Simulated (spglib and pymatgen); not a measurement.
K(RuO2)4: one structure

This cell was written in a non-standard basis with a shifted origin.

```xyz
13
Lattice="-4.9127 -4.9127 1.5758 4.9127 -4.9127 -1.5758 0.0000 0.0000 3.1515" Properties=species:S:1:pos:R:3 pbc="T T T"
K     -0.0036    -4.9694     1.6325
O      1.9541    -3.5067     0.0568
O     -0.4573    -8.3428     1.6325
O      3.3698    -5.4231     1.6325
O     -3.3770    -4.5158     1.6325
O     -1.9614    -6.4322     3.2083
O      1.4591    -6.9272     0.0568
O      0.4500    -1.5961     1.6325
O     -1.4664    -3.0117     3.2083
Ru     3.2698    -3.5096     1.6325
Ru    -3.2771    -6.4293     1.6325
Ru    -1.4635    -1.6960     1.6325
Ru     1.4562    -8.2429     1.6325
```

Find the space group, the conventional cell and the occupied Wyckoff positions.

Tetragonal, point group 4/m, Pearson symbol tI26; the primitive cell holds 13 atoms. Sites, in one of the equivalent choices of origin:

Space group I4/m (No. 87); a = 9.8255 Å, b = 9.8255 Å, c = 3.1515 Å, α = 90.00°, β = 90.00°, γ = 90.00°

| atom | site | symmetry | x | y | z |
|---|---|---|---|---|---|
| K | 2b | 4/m.. | 0.0000 | 0.0000 | 0.5000 |
| Ru | 8h | m.. | 0.3514 | 0.1668 | 0.0000 |
| O | 8h | m.. | 0.1567 | 0.4538 | 0.0000 |
| O | 8h | m.. | 0.1489 | 0.1992 | 0.0000 |

The structure is the DFT-relaxed one (GGA, GGA+U or r2SCAN) of Materials Project entry mp-5628. (spglib and pymatgen; tolerance 0.01 Å.)
